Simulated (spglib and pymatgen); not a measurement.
# CeSi2Ru: a form to analyse

Space group P2₁/m (No. 11); a = 4.4677 Å, b = 4.1067 Å, c = 8.2718 Å, α = 90.00°, β = 102.89°, γ = 90.00°

```json
[
 {"atom": "Ce", "site": "2e", "symmetry": "m", "x": "0.0964", "y": "0.2500", "z": "0.7013"},
 {"atom": "Si", "site": "2e", "symmetry": "m", "x": "0.4607", "y": "0.2500", "z": "0.4089"},
 {"atom": "Si", "site": "2e", "symmetry": "m", "x": "0.8320", "y": "0.2500", "z": "0.0056"},
 {"atom": "Ru", "site": "2e", "symmetry": "m", "x": "0.3844", "y": "0.2500", "z": "0.1123"}
]
```

Task: Which lines does a powder of this crystal give with Cu Kα radiation (λ = 1.54184 Å)?

Result: Simulated powder pattern, Cu Kα, λ = 1.54184 Å (kinematic, ideal powder, no thermal factors, no anomalous dispersion; the 30 strongest lines at most, above 1 %, up to 2θ = 90°):

```json
[
 {"2θ (°)": "10.97", "d (Å)": "8.063", "I/Imax (%)": "35", "hkl": "(001)"},
 {"2θ (°)": "20.91", "d (Å)": "4.249", "I/Imax (%)": "27", "hkl": "(-1 0 1)"},
 {"2θ (°)": "22.05", "d (Å)": "4.032", "I/Imax (%)": "10", "hkl": "(002)"},
 {"2θ (°)": "24.32", "d (Å)": "3.659", "I/Imax (%)": "12", "hkl": "(011)"},
 {"2θ (°)": "29.91", "d (Å)": "2.988", "I/Imax (%)": "59", "hkl": "(110)"},
 {"2θ (°)": "30.27", "d (Å)": "2.953", "I/Imax (%)": "100", "hkl": "(-1 1 1)"},
 {"2θ (°)": "31.09", "d (Å)": "2.877", "I/Imax (%)": "79", "hkl": "(012)"},
 {"2θ (°)": "33.49", "d (Å)": "2.676", "I/Imax (%)": "56", "hkl": "(102)"},
 {"2θ (°)": "33.54", "d (Å)": "2.672", "I/Imax (%)": "80", "hkl": "(111)"},
 {"2θ (°)": "34.52", "d (Å)": "2.598", "I/Imax (%)": "19", "hkl": "(-1 1 2)"},
 {"2θ (°)": "35.10", "d (Å)": "2.556", "I/Imax (%)": "73", "hkl": "(-1 0 3)"},
 {"2θ (°)": "40.09", "d (Å)": "2.249", "I/Imax (%)": "66", "hkl": "(013)"},
 {"2θ (°)": "40.43", "d (Å)": "2.231", "I/Imax (%)": "44", "hkl": "(-2 0 1)"},
 {"2θ (°)": "44.10", "d (Å)": "2.053", "I/Imax (%)": "53", "hkl": "(020)"},
 {"2θ (°)": "45.51", "d (Å)": "1.993", "I/Imax (%)": "13", "hkl": "(201)"},
 {"2θ (°)": "46.31", "d (Å)": "1.961", "I/Imax (%)": "11", "hkl": "(-2 1 1)"},
 {"2θ (°)": "48.23", "d (Å)": "1.887", "I/Imax (%)": "26", "hkl": "(-2 1 2)"},
 {"2θ (°)": "50.43", "d (Å)": "1.810", "I/Imax (%)": "11", "hkl": "(014)"},
 {"2θ (°)": "50.92", "d (Å)": "1.793", "I/Imax (%)": "19", "hkl": "(211)"},
 {"2θ (°)": "54.24", "d (Å)": "1.691", "I/Imax (%)": "13", "hkl": "(104)"},
 {"2θ (°)": "56.49", "d (Å)": "1.629", "I/Imax (%)": "24", "hkl": "(122)"},
 {"2θ (°)": "57.58", "d (Å)": "1.601", "I/Imax (%)": "34", "hkl": "(-1 2 3)"},
 {"2θ (°)": "59.07", "d (Å)": "1.564", "I/Imax (%)": "15", "hkl": "(114)"},
 {"2θ (°)": "59.53", "d (Å)": "1.553", "I/Imax (%)": "17", "hkl": "(-2 1 4)"},
 {"2θ (°)": "60.97", "d (Å)": "1.520", "I/Imax (%)": "14", "hkl": "(-1 1 5)"},
 {"2θ (°)": "61.36", "d (Å)": "1.511", "I/Imax (%)": "25", "hkl": "(-2 2 1)"},
 {"2θ (°)": "64.93", "d (Å)": "1.436", "I/Imax (%)": "14", "hkl": "(213)"},
 {"2θ (°)": "68.56", "d (Å)": "1.369", "I/Imax (%)": "18", "hkl": "(310)"},
 {"2θ (°)": "72.39", "d (Å)": "1.305", "I/Imax (%)": "11", "hkl": "(124)"},
 {"2θ (°)": "72.58", "d (Å)": "1.302", "I/Imax (%)": "12", "hkl": "(-1 1 6)"}
]
```

Structure: Materials Project mp-1025521, relaxed with DFT. Worked out with spglib and pymatgen to 0.01 Å.
